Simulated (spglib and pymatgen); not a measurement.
TbAl4 structure problem

The cell below is in an arbitrary setting: basis, origin, orientation and order of atoms are not standard.

```xyz
10
Lattice="2.2064 3.1292 6.8202 -2.2064 3.1292 6.8202 0.0000 0.0000 13.6404" Properties=species:S:1:pos:R:3 pbc="T T T"
Al     0.9614     2.1676    13.7661
Al     0.9614     3.9650    21.7439
Al    -1.2450     2.1676    12.3546
Al    -1.2450     2.4005     9.6503
Al     0.9614     2.6333    19.1748
Al    -1.2450     3.9650    18.0173
Al     0.9614     2.4005    16.4705
Al    -1.2450     2.6333     6.9460
Tb    -1.2450     3.9650    14.9324
Tb     0.9614     3.9650    11.1884
```

Q: What is the symmetry of this crystal? Give space group, standard cell and sites.

A: Orthorhombic, point group mmm, Pearson symbol oI20; the primitive cell holds 10 atoms. Sites, in one of the equivalent choices of origin:

Space group Imma (No. 74); a = 4.4128 Å, b = 6.2584 Å, c = 13.6404 Å, α = β = γ = 90.00°

```
atom  site  symmetry       x       y       z
----  ----  --------  ------  ------  ------
Tb      4e       mm2  0.0000  0.7500  0.1128
Al      4b     2/m..  0.0000  0.0000  0.5000
Al      4e       mm2  0.0000  0.2500  0.1134
Al      8h       m..  0.0000  0.0372  0.3017
```

Coordinates from mp-1079618 of the Materials Project (computed, not measured). Worked out with spglib and pymatgen to 0.01 Å.
